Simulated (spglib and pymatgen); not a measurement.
**BaC₆: a form to analyse**

```yaml
crystal:
  lattice:
    - [4.31648, 0.00000, 0.00000]
    - [-2.15824, 3.73818, 0.00000]
    - [0.00000, 0.00000, 10.68384]
  atoms:
    - { symbol: Ba, position: [0.33333, 0.66667, 0.25000] }
    - { symbol: Ba, position: [0.66667, 0.33333, 0.75000] }
    - { symbol: C, position: [0.33349, 0.00000, 0.00000] }
    - { symbol: C, position: [0.66651, 0.00000, 0.00000] }
    - { symbol: C, position: [0.33349, 0.33349, 0.50000] }
    - { symbol: C, position: [0.66651, 0.66651, 0.50000] }
    - { symbol: C, position: [0.00000, 0.33349, 0.00000] }
    - { symbol: C, position: [0.00000, 0.66651, 0.00000] }
    - { symbol: C, position: [0.66651, 0.00000, 0.50000] }
    - { symbol: C, position: [0.33349, 0.00000, 0.50000] }
    - { symbol: C, position: [0.66651, 0.66651, 0.00000] }
    - { symbol: C, position: [0.33349, 0.33349, 0.00000] }
    - { symbol: C, position: [0.00000, 0.66651, 0.50000] }
    - { symbol: C, position: [0.00000, 0.33349, 0.50000] }
```

Q: Write the same structure as an XYZ file.

A: 
```xyz
14
Lattice="4.3165 0.0000 0.0000 -2.1582 3.7382 0.0000 0.0000 0.0000 10.6838" Properties=species:S:1:pos:R:3 pbc="T T T"
Ba     0.0000     2.4921     2.6710
Ba     2.1582     1.2461     8.0129
C      1.4395     0.0000     0.0000
C      2.8770     0.0000     0.0000
C      0.7198     1.2467     5.3419
C      1.4385     2.4915     5.3419
C     -0.7198     1.2467     0.0000
C     -1.4385     2.4915     0.0000
C      2.8770     0.0000     5.3419
C      1.4395     0.0000     5.3419
C      1.4385     2.4915     0.0000
C      0.7198     1.2467     0.0000
C     -1.4385     2.4915     5.3419
C     -0.7198     1.2467     5.3419
```

Structure: Materials Project mp-1214417, relaxed with DFT. Analysis: spglib and pymatgen, 0.01 Å.
